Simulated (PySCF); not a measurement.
The group X on benzene 1,4 is varied. Isolated molecules, 0 K electronic values unless said otherwise. One relaxed conformer stands for each flexible species; it need not be the lowest. Strings in code marks are SMILES.

Computed with B3LYP-D3(BJ)/def2-SVP (PySCF). B3LYP has the VWN-RPA correlation part, as in Gaussian. Excitations are Tamm–Dancoff values on a coarser integration grid. The basis has no diffuse functions, so Rydberg states are missing or too high.

| species | brightest of the four lowest singlets (TDA) (eV) | hole reorganisation energy (four-point) (eV) | adiabatic ionisation energy (no zero-point term) (eV) |
|---|---|---|---|
| X = fluoro (`Fc1ccc(F)cc1`) | – | 0.495 | 8.86 |
| X = ethynyl (`C#Cc1ccc(C#C)cc1`) | 4.83 | 0.207 | 8.09 |
| X = trifluoromethyl (`FC(F)(F)c1ccc(C(F)(F)F)cc1`) | 6.29 | 0.509 | 9.89 |
| X = formyl (`O=Cc1ccc(C=O)cc1` (O–C–C–C torsion 0°, C–C–C–O torsion 180°)) | 5.11 | – | – |
| X = boryl | 4.88 | 0.389 | 9.31 |
| X = hydroxy (`Oc1ccc(O)cc1` (H–O–C–C torsion 0°, C–C–O–H torsion -180°)) | 6.18 | 0.501 | 7.49 |
